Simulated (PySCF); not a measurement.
Gas-phase reaction: 2 HOBr ⇌ Br₂ + 2 OH

Energies from PySCF, thermal terms from the rigid-rotor harmonic-oscillator model, ideal gas at 1 bar. † marks an energy on the PBE0/def2-TZVP geometry and frequencies; other levels use their own. MP2 and CCSD(T) freeze the core. 6-31G* has spherical d functions here. Open shells (unrestricted): OH (multiplicity 2, electronic degeneracy 4); the rest are closed-shell singlets. Spin-orbit splitting is ignored; it lowers the true energy and changes the entropy of OH. Br: all electrons, no relativistic terms. MP2 isn't extrapolated to the basis-set limit; its ΔH°(298 K) is 214.4 kJ in def2-SVP and 260.2 kJ in def2-TZVPP. CCSD(T) isn't extrapolated to the basis-set limit; its ΔH°(298 K) is 182.2 kJ in def2-SVP and 221.3 kJ in def2-TZVPP. The harmonic model lacks anharmonicity and excited electronic states, which grow with temperature; levels with a mode under 35 cm⁻¹ are left out.

```csv
level,"ΔE electronic, kJ","ΔH°(298 K), kJ","ΔS°(298 K), J/K","ΔG°(1000 K), kJ"
BLYP/def2-TZVP†,255,240,119,116
CCSD(T)/def2-TZVPP†,236,221,119,97
HF/6-31G*,-13,-30,119,-155
M06-2X/def2-TZVP†,240,225,119,101
MP2/def2-TZVPP†,275,260,119,136
PBE/def2-SVP,281,268,118,145
PBE/def2-TZVP†,277,262,119,138
PBE0/def2-SVP†,225,210,119,86
r2SCAN/def2-TZVP†,229,214,119,90
ωB97X-V/def2-TZVP†,242,227,119,102
```
ΔH° is lowest at HF/6-31G* and highest at PBE/def2-SVP. No reference value is set beside these.
